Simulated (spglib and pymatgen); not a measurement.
## KSn₂(PO₄)₃ structure problem

Consider the following.

```xyz
36
Lattice="4.2415 2.4488 7.9817 -4.2415 2.4488 7.9817 0.0000 -4.8976 7.9817" Properties=species:S:1:pos:R:3 pbc="T T T"
K      0.0000     0.0000    11.9725
K      4.2415     2.4488     7.9817
Sn     0.0000     0.0000    20.2612
Sn     0.0000     0.0000     3.6838
Sn     0.0000     0.0000    15.5169
Sn     0.0000     0.0000     8.4281
P     -1.7859     2.4539    13.9581
P      1.7859    -2.4539     9.9869
P     -1.2321    -2.7736    13.9581
P      1.2321     2.7736     9.9869
P      3.0181     0.3197    13.9581
P     -3.0181    -0.3197     9.9869
O     -1.2329     3.8453    13.5654
O      1.2329    -3.8453    10.3796
O     -2.7137    -2.9903    13.5654
O      2.7137     2.9903    10.3796
O      3.9465    -0.8550    13.5654
O     -3.9465     0.8550    10.3796
O     -2.6457     1.8419    12.8231
O      2.6457    -1.8419    11.1219
O     -0.2723    -3.2122    12.8231
O      0.2723     3.2122    11.1219
O      2.9180     1.3703    12.8231
O     -2.9180    -1.3703    11.1219
O      1.6963     0.2005     7.3006
O     -1.6963    -0.2005    16.6444
O     -1.0218     1.3688     7.3006
O      1.0218    -1.3688    16.6444
O     -0.6745    -1.5693     7.3006
O      0.6745     1.5693    16.6444
O     -0.6072     1.4775    14.1951
O      0.6072    -1.4775     9.7499
O     -0.9760    -1.2646    14.1951
O      0.9760     1.2646     9.7499
O      1.5832    -0.2129    14.1951
O     -1.5832     0.2129     9.7499
```

**Question.** Determine the space group and list the independent atoms.

**Answer.** Trigonal, point group -3, Pearson symbol hR36; the primitive cell holds 36 atoms. Sites, in one of the equivalent choices of origin:

Space group R-3, hexagonal axes (No. 148); a = b = 8.483 Å, c = 23.945 Å, α = β = 90.00°, γ = 120.00°

| atom | site | symmetry | x | y | z |
|---|---|---|---|---|---|
| K | 3b | -3. | 0.0000 | 0.0000 | 0.5000 |
| K | 3a | -3. | 0.0000 | 0.0000 | 0.0000 |
| Sn | 6c | 3. | 0.0000 | 0.0000 | 0.1538 |
| Sn | 6c | 3. | 0.0000 | 0.0000 | 0.3520 |
| P | 18f | 1 | 0.3769 | 0.0442 | 0.0837 |
| O | 18f | 1 | 0.2170 | 0.0737 | 0.1001 |
| O | 18f | 1 | 0.1468 | 0.2294 | 0.2022 |
| O | 18f | 1 | 0.4531 | 0.1470 | 0.0284 |
| O | 18f | 1 | 0.2011 | 0.0290 | 0.4072 |

Coordinates from mp-1180718 of the Materials Project (computed, not measured). Analysis: spglib and pymatgen, 0.01 Å.
